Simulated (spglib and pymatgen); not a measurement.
Space group R-3, hexagonal axes (No. 148); a = 7.5491 Å, b = 7.5491 Å, c = 7.6296 Å, α = 90.00°, β = 90.00°, γ = 120.00°

| atom | site | symmetry | x | y | z |
|---|---|---|---|---|---|
| Rb | 3b | -3. | 0.0000 | 0.0000 | 0.5000 |
| Sb | 3a | -3. | 0.0000 | 0.0000 | 0.0000 |
| F | 18f | 1 | 0.0556 | 0.2246 | 0.1470 |

List all atoms of the conventional cell.

24 atoms, in fractional coordinates:

| atom | x | y | z |
|---|---|---|---|
| Rb | 0.0000 | 0.0000 | 0.5000 |
| Rb | 0.3333 | 0.6667 | 0.1667 |
| Rb | 0.6667 | 0.3333 | 0.8333 |
| Sb | 0.0000 | 0.0000 | 0.0000 |
| Sb | 0.3333 | 0.6667 | 0.6667 |
| Sb | 0.6667 | 0.3333 | 0.3333 |
| F | 0.0556 | 0.2246 | 0.1470 |
| F | 0.1087 | 0.4977 | 0.8137 |
| F | 0.1643 | 0.7223 | 0.5197 |
| F | 0.1690 | 0.9444 | 0.1470 |
| F | 0.2246 | 0.1690 | 0.8530 |
| F | 0.2777 | 0.4421 | 0.5197 |
| F | 0.3889 | 0.8913 | 0.8137 |
| F | 0.4421 | 0.1643 | 0.4803 |
| F | 0.4977 | 0.3889 | 0.1863 |
| F | 0.5023 | 0.6111 | 0.8137 |
| F | 0.5579 | 0.8357 | 0.5197 |
| F | 0.6111 | 0.1087 | 0.1863 |
| F | 0.7223 | 0.5579 | 0.4803 |
| F | 0.7754 | 0.8310 | 0.1470 |
| F | 0.8310 | 0.0556 | 0.8530 |
| F | 0.8357 | 0.2777 | 0.4803 |
| F | 0.8913 | 0.5023 | 0.1863 |
| F | 0.9444 | 0.7754 | 0.8530 |

Structure: Materials Project mp-9821, relaxed with DFT. (spglib and pymatgen; tolerance 0.01 Å.)
